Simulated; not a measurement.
## Converging the k-point mesh: CsBrF (I4mm, 6 atoms in the cell)

```
CsBrF
1.0
   -2.16532     2.16532    10.02271
    2.16532    -2.16532    10.02271
    2.16532     2.16532   -10.02271
Cs Br F
2 2 2
Direct
  0.67180   0.67180   0.00000
  0.33069   0.33069   0.00000
  0.05993   0.05993   0.00000
  0.94007   0.94007   0.00000
  0.81597   0.81597   0.00000
  0.18403   0.18403   0.00000
```

Level of theory: LDA (PW92), default PAW files made with PBE (plane waves).

Base settings: basis.ecutwfc = 420 eV; kpoints.mp_grid.grid = 6 6 6; hamiltonian.xc = lda; hamiltonian.pseudopotentials = {kind: paw} (the program's default PAW files); scf.occupations.method = fermi_dirac; scf.occupations.width = 0.01 eV.

Only quantities that move along the ladder and can be compared are tabulated.

The count of work is k-points × plane waves × bands × iterations; it is no time. Core times come from one kind of shared machine, to one figure; runs under 30 s give none.

The starting cell comes from a database of computed structures (which also holds hypothetical and non-ambient phases and stackings), without a prior relaxation at this level. Its lattice was rescaled by up to half a per cent. One atom was moved a little off its site on purpose. The program's pressure includes its estimate of the finite-basis (Pulay) stress.

| kpoints.mp_grid.grid | free energy less the last step's (meV/atom) | pressure (GPa) | largest difference of a force vector from the last step's (eV/Å) | gap on the mesh (eV) | count of work / last | core time / last (rough) |
|---|---|---|---|---|---|---|
| 2 2 2 | 22.58 | -2.15 | 0.034 | 2.319 | 0.0048 | – |
| 3 3 3 | 1.25 | -2.50 | 0.004 | 2.391 | 0.0064 | – |
| 4 4 4 | 0.14 | -2.52 | 0.000 | 2.324 | 0.014 | – |
| 5 5 5 | 0.00 | -2.53 | 0.000 | 2.349 | 0.019 | – |
| 6 6 6 | 0.00 | -2.53 | 0.000 | 2.324 | 0.032 | – |
| 7 7 7 | 0.00 | -2.53 | 0.000 | 2.335 | 0.043 | – |
| 8 8 8 | 0.00 | -2.53 | 0.000 | 2.324 | 0.063 | 0.06 |
| 9 9 9 | 0.00 | -2.53 | 0.000 | 2.331 | 0.080 | 0.08 |
| 10 10 10 | 0.00 | -2.53 | 0.000 | 2.324 | 0.11 | 0.1 |
| 11 11 11 | 0.00 | -2.53 | 0.000 | 2.328 | 0.13 | 0.1 |
| 13 13 13 | 0.00 | -2.53 | 0.000 | 2.327 | 0.21 | 0.2 |
| 14 14 14 | 0.00 | -2.53 | 0.000 | 2.324 | 0.26 | 0.3 |
| 15 15 15 | 0.00 | -2.53 | 0.000 | 2.326 | 0.31 | 0.3 |
| 17 17 17 | 0.00 | -2.53 | 0.000 | 2.325 | 0.43 | 0.4 |
| 19 19 19 | 0.00 | -2.53 | 0.000 | 2.325 | 0.59 | 0.6 |
| 21 21 21 | 0.00 | -2.53 | 0.000 | 2.325 | 0.78 | 0.8 |
| 23 23 23 | 0.00 | -2.53 | 0.000 | 2.324 | 1.0 | 1 |

Coarsest kpoints.mp_grid.grid that holds the forces within 0.02 eV/Å of the last step, with all finer ones: 3 3 3, at 0.0064 of the last step's count of work; the step before is off by 0.034 eV/Å.

Coarsest kpoints.mp_grid.grid that holds the pressure within 0.1 GPa of the last step, with all finer ones: 3 3 3, at 0.0064 of the last step's count of work; the step before is off by 0.37 GPa.

The gap on the mesh jumps up and down from mesh to mesh; it is no smooth measure of convergence.

Keys are those of the program.
